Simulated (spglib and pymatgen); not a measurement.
Space group Ibam (No. 72); a = 6.943 Å, b = 13.817 Å, c = 6.166 Å, α = 90.00°, β = 90.00°, γ = 90.00°

| atom | site | symmetry | x | y | z |
|---|---|---|---|---|---|
| La | 8j | ..m | 0.1770 | 0.0937 | 0.0000 |
| N | 4a | 222 | 0.0000 | 0.0000 | 0.2500 |
| Cl | 4b | 222 | 0.0000 | 0.5000 | 0.2500 |
| Cl | 8j | ..m | 0.3132 | 0.3025 | 0.0000 |

All Cl atoms are moved by 0.15 Å along [100], the rest is kept.

Which space group has the crystal after this change?

Orthorhombic, point group mm2 (order 4, from 8), Pearson symbol oI24. Geometry alone; nothing is said of energy. Sites in one of the equivalent settings:

Space group Ima2 (No. 46); a = 6.166 Å, b = 13.817 Å, c = 6.943 Å, α = β = γ = 90.00°

```tsv
atom	site	symmetry	x	y	z
La	4b	m..	0.7500	0.0937	0.4270
La	4b	m..	0.2500	0.0937	0.0730
N	4a	..2	0.0000	0.0000	0.2500
Cl	4a	..2	0.0000	0.0000	0.7284
Cl	4b	m..	0.7500	0.1975	0.0416
Cl	4b	m..	0.2500	0.1975	0.4152
```

The structure is the DFT-relaxed one (GGA, GGA+U or r2SCAN) of Materials Project entry mp-1103604. Analysis: spglib and pymatgen, 0.01 Å.
